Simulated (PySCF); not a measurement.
Gas-phase reaction: 3 I2 + 2 BCl = 2 BI3 + Cl2

Method: PySCF energies plus ideal-gas RRHO corrections (1 bar). † marks an energy on the PBE0/def2-TZVP geometry and frequencies. MP2 and CCSD(T) freeze the core. All species are closed-shell singlets. I: scalar-relativistic def2 core potential, no spin-orbit coupling. MP2 isn't extrapolated to the basis-set limit; its ΔH°(298 K) is -598.5 kJ in def2-SVP and -641.7 kJ in def2-TZVPP. CCSD(T) isn't extrapolated to the basis-set limit; its ΔH°(298 K) is -512.1 kJ in def2-SVP and -539.6 kJ in def2-TZVPP. The harmonic model lacks anharmonicity and excited electronic states, which grow with temperature; levels with a mode under 35 cm⁻¹ are left out. Soft modes under 120 cm⁻¹ make the harmonic entropy rough for BI3.

ΔH° and ΔS° at 298 K: CCSD(T)/def2-SVP† -512 kJ, -285 J/K; CCSD(T)/def2-TZVPP† -540 kJ, -285 J/K; MP2/def2-SVP† -598 kJ, -285 J/K; PBE/def2-TZVP† -554 kJ, -285 J/K; PBE0/def2-QZVP† -551 kJ, -285 J/K.

Problem. With the heat capacities included, give log10 K (1 bar) at 500, 600, 800, 1200, 1600 K from CCSD(T)/def2-SVP†, CCSD(T)/def2-TZVPP†, MP2/def2-SVP†, PBE/def2-TZVP†, PBE0/def2-QZVP†.

Solution. 
| T (K) | CCSD(T)/def2-SVP† | CCSD(T)/def2-TZVPP† | MP2/def2-SVP† | PBE/def2-TZVP† | PBE0/def2-QZVP† |
|---|---|---|---|---|---|
| 500 | 38.6 | 41.5 | 47.7 | 43.1 | 42.7 |
| 600 | 29.8 | 32.2 | 37.3 | 33.4 | 33.2 |
| 800 | 18.7 | 20.5 | 24.3 | 21.5 | 21.3 |
| 1200 | 7.7 | 8.9 | 11.5 | 9.6 | 9.4 |
| 1600 | 2.3 | 3.2 | 5.1 | 3.7 | 3.6 |
